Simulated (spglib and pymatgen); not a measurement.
Space group Pmm2 (No. 25); a = 4.1311 Å, b = 4.8229 Å, c = 11.4985 Å, α = β = γ = 90.00°

| atom | site | symmetry | x | y | z |
|---|---|---|---|---|---|
| Sr | 1d | mm2 | 0.5000 | 0.5000 | 0.3555 |
| Ca | 1b | mm2 | 0.0000 | 0.5000 | 0.8609 |
| Ca | 1a | mm2 | 0.0000 | 0.0000 | 0.1321 |
| Ca | 1c | mm2 | 0.5000 | 0.0000 | 0.6451 |
| Ag | 1d | mm2 | 0.5000 | 0.5000 | 0.0670 |
| Ag | 1b | mm2 | 0.0000 | 0.5000 | 0.5824 |
| Ag | 1a | mm2 | 0.0000 | 0.0000 | 0.4321 |
| Ag | 1c | mm2 | 0.5000 | 0.0000 | 0.9249 |

The cell is strained by +2 % along [111]; perpendicular directions and fractional coordinates are kept.

Question: Which space group has the crystal after this change?

Answer: Triclinic, point group 1 (order 1, from 4), Pearson symbol aP8. (No energy is implied.) Sites in one of the equivalent settings:

Space group P1 (No. 1); a = 4.1394 Å, b = 4.8360 Å, c = 11.6752 Å, α = 89.27°, β = 89.37°, γ = 89.73°

```
atom  site  symmetry       x       y       z
----  ----  --------  ------  ------  ------
Sr      1a         1  0.5000  0.5000  0.3555
Ca      1a         1  0.0000  0.5000  0.8609
Ca      1a         1  0.0000  0.0000  0.1321
Ca      1a         1  0.5000  0.0000  0.6451
Ag      1a         1  0.5000  0.5000  0.0670
Ag      1a         1  0.0000  0.5000  0.5824
Ag      1a         1  0.0000  0.0000  0.4321
Ag      1a         1  0.5000  0.0000  0.9249
```

Coordinates from mp-1218380 of the Materials Project (computed, not measured). By spglib and pymatgen, symprec 0.01 Å.
